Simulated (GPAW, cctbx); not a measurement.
## Bonding in HfTi3N4 as X-rays see it

Question: by how much does bonding change the structure factors of HfTi3N4?

The cell is our own: ordered rocksalt alloy in the eight-atom cube, 1 of 4 Ti sites given to Hf. All numbers below are calculated.

## 1. Relax the structure

The density hangs on the geometry, so cell and atoms are relaxed first, with the symmetry held. The cutoff is set higher than for the density because stress converges slowly with plane waves.

Settings: GPAW 26.7.0, PBE, 900 eV, 5×5×5 k-points, Fermi–Dirac width 0.1 eV, BFGS to 0.02 eV/Å.

```text
cell
1.0
     4.322500000    0.000000000    0.000000000
     0.000000000    4.322500000    0.000000000
     0.000000000    0.000000000    4.322500000
Hf N Ti
1 4 3
Direct
0.000000000 0.000000000 0.000000000
0.500000000 0.000000000 0.000000000
0.500000000 0.500000000 0.500000000
0.000000000 0.000000000 0.500000000
0.000000000 0.500000000 0.000000000
0.000000000 0.500000000 0.500000000
0.500000000 0.000000000 0.500000000
0.500000000 0.500000000 0.000000000
```

```console
$ OMP_NUM_THREADS=1 mpirun -n 4 gpaw python run.py > gpaw.log
```

```text
BFGS:    0      -74.738457        0.330150
BFGS:    1      -74.743194        0.298278
BFGS:    2      -74.765647        0.006164
cell  4.3490 4.3490 4.3490  90.00 90.00 90.00
volume 82.255 A^3, largest force 0.000 eV/A, largest stress 0.10 GPa
```

After 2 steps the volume has changed by +1.8 % and the energy by -0.027 eV; the largest stress left is 0.10 GPa. It took 2.1 min on 4 cores of Intel(R) Xeon(R) Processor @ 2.50GHz (Skylake/Cascade Lake) (shared host), peak memory 0.99 GiB.

Relaxed structure: Pm-3m (no. 221), a = 4.3490 Å, b = 4.3490 Å, c = 4.3490 Å, α = 90.00°, β = 90.00°, γ = 90.00°.

```
atom  mult.    x    y    z
 Hf1      1    0    0    0
 Ti1      3    0  1/2  1/2
  N1      3  1/2    0    0
  N2      1  1/2  1/2  1/2
```

## 2. The all-electron density

X-rays see the whole electron density, so the PAW density is rebuilt with its core regions. Subtracting spherical free atoms from the same code cancels the cores and leaves the deformation density Δρ, the part due to bonding.

Settings: PBE, 600 eV, 7×7×7 k-points, Fermi–Dirac width 0.1 eV; primitive cell of 8 atoms.

```console
$ OMP_NUM_THREADS=1 mpirun -n 4 gpaw python run.py > gpaw.log
```

```text
|iter:   1|       0s |  -81.933667 | +0.31 |       |
|iter:   2|       2s |  -79.234436 | -0.89 | -0.89 |
|iter:   3|       5s |  -74.033026 | +0.32 | -0.95 |
...
|iter:  11|      24s |  -73.957094c| -6.33 | -4.59c|
|iter:  12|      26s |  -73.957095c| -6.92 | -5.32c|
|iter:  13|      28s |  -73.957095c| -7.41c| -5.76c|
```

```text
grid (50, 50, 50)  electrons 166.000  moved by bonding 1.890 e
deformation density beyond 0.5 A of the nuclei: max 0.184, min -0.139 e/A^3
atom        x       y       z   Voronoi charge  moment
Hf1    0.0000  0.0000  0.0000      0.501       0.00
Ti2    0.0000  0.5000  0.5000      0.367       0.00
Ti3    0.5000  0.0000  0.5000      0.367       0.00
Ti4    0.5000  0.5000  0.0000      0.367       0.00
N 5    0.5000  0.0000  0.0000     -0.402       0.00
N 6    0.5000  0.5000  0.5000     -0.397       0.00
N 7    0.0000  0.0000  0.5000     -0.402       0.00
N 8    0.0000  0.5000  0.0000     -0.402       0.00
mean inner potential of superposed free atoms 27.435 V
total magnetic moment 0.000 muB
```

Deformation density in a plane through the shortest contact of the Hf atom at the origin, in 0.01 e/Å³ (clipped at ±99); x from -1.6 to 3.8 Å, y from 2.4 down to -2.4 Å:

```text
 -6  -1   9  11   .   .  11   8  -2  -5   .   .  -5  -3   7  11
 -7  -2   9  11   .   .  11   8  -2  -7   .   .  -7  -3   8  11
 -3  -2   4  11  16  16  10   4  -2  -3  -7  -8  -3  -2   3  10
 -1  -2  -1   1   6   6   1  -2  -2  -1   0   0  -1  -2  -2   1
  6   0  -6  -7  -2  -3  -7  -6   0   7  10  10   7   0  -5  -8
 12   5  -5  -2   .   .  -2  -5   6  12   .   .  12   7  -5  -3
 17   8  -2   1   .   .   1  -2   9  18   .   .  18  10  -2   1
 12   5  -5  -2   .   .  -2  -5   6  12   .   .  12   7  -5  -3
  6   0  -6  -7  -2  -3  -7  -6   0   7  10  10   7   0  -5  -8
 -1  -2  -1   1   6   6   1  -2  -2  -1   0   0  -1  -2  -2   1
 -3  -2   4  11  16  16  10   4  -2  -3  -7  -8  -3  -2   3  10
 -7  -2   9  11   .   .  11   8  -2  -7   .   .  -7  -3   8  11
 -6  -1   9  11   .   .  11   8  -2  -5   .   .  -5  -3   7  11
```

Atoms in or within 0.15 Å of the plane: Hf (0.0, 0.0), Ti (2.2, 2.2), Ti (2.2, -2.2), N (2.2, 0.0), N (0.0, 2.2), N (0.0, -2.2) Å. Dots mark points within about 0.45 Å of a nucleus; large values next to them are atomic features.

N gains most (-0.40 e) and Hf loses most (+0.50 e), in averages over each element's sites, as electronegativity suggests. Such charges fall far short of formal ones, since overlapping free atoms already put density on their neighbours. Along the shortest contact from the Hf atom at the map's origin, Hf–N at 2.17 Å, Δρ is +0.01 e/Å³ at the midpoint; the highest value on the line, +0.19, lies at the edge of the range, 0.5 Å from N, and is an atomic rather than a bond feature: little sits at the middle, as in a polar contact, whose build-up shifts to the more electronegative atom. At the midpoints of other shortest contacts it is +0.04 (Ti–N, 2.17 Å) and -0.03 (Hf–Ti, 3.08 Å) e/Å³. Point values carry grid noise of about 0.01 e/Å³. The run needed 13 iterations, 59 s.

## 3. From the density to structure factors

The Fourier components of Δρ, added to those of the free atoms, give the static X-ray structure factors; the Mott–Bethe relation turns them into the Fourier components V of the potential that fast electrons feel.

```text
static structure factors of the conventional cell: F in electrons, V (Mott-Bethe) in volts
   h  k  l      d  |F| table  |F| free   |F| DFT   change   |V| free  |V| DFT  change %
   0  1  0  4.3490    47.890    47.865    47.828   -0.037     2.251    2.290      1.7
   0  1  1  3.0752    46.201    46.211    46.181   -0.029     1.997    2.012      0.8
   1  1  1  2.5109    90.842    90.680    89.311   -1.369     6.787    7.268      7.1
   0  2  0  2.1745   120.685   120.384   121.066    0.683    12.019   11.839     -1.5
   0  2  1  1.9449    42.616    42.521    42.597    0.076     1.577    1.560     -1.0
   1  2  1  1.7755    41.635    41.526    41.566    0.040     1.489    1.481     -0.5
   0  2  2  1.5376   101.947   101.825   101.762   -0.064     8.454    8.463      0.1
   1  2  2  1.4497    39.057    38.956    38.992    0.037     1.293    1.289     -0.3
   0  3  0  1.4497    39.057    38.956    39.175    0.219     1.293    1.268     -2.0
   0  3  1  1.3753    38.300    38.205    38.293    0.088     1.243    1.234     -0.7
   1  3  1  1.3113    72.503    72.436    72.603    0.167     3.599    3.583     -0.4
   2  2  2  1.2554    90.094    90.102    89.931   -0.172     6.666    6.681      0.2
   0  3  2  1.2062    36.271    36.186    36.244    0.058     1.120    1.115     -0.4
   1  3  2  1.1623    35.662    35.578    35.577   -0.001     1.086    1.086      0.0
```

The largest X-ray change is -1.37 e on 111, 1.5 % of |F|. For electrons V goes as (Z − F)/g², so a change of F counts against Z − F, which is small at low angle and wherever the atoms' terms cancel: |V| of 111 moves by +7.1 % (6.79 to 7.27 V) against -1.5 % in |F|. The tabulated Hartree–Fock atoms differ from the free DFT atoms by up to 0.30 e, so the choice of reference atom matters too.

## 4. Answer

Bonding moves 1.89 e in the primitive cell of HfTi3N4 and changes the structure factors of the conventional cell in the table above by at most 1.37 e (111, 1.5 %). The shortest bond, Hf–N, has Δρ = +0.01 e/Å³ at its midpoint, low for a shared bond; with the charge transfer this is a polar contact. Limits: static density, frozen cores, no spin–orbit coupling; no Hubbard U on Ti.

[Outputs are excerpts: Python notices, other lines and further rows are left out; steps that failed or that the build refused (PBEsol, TPSS) are not shown.]

[Logs are printed without paths, hosts, clocks, repeated set-up lines and the standing remarks that a program may print on its own settings, such as how far it seeks lower states.]
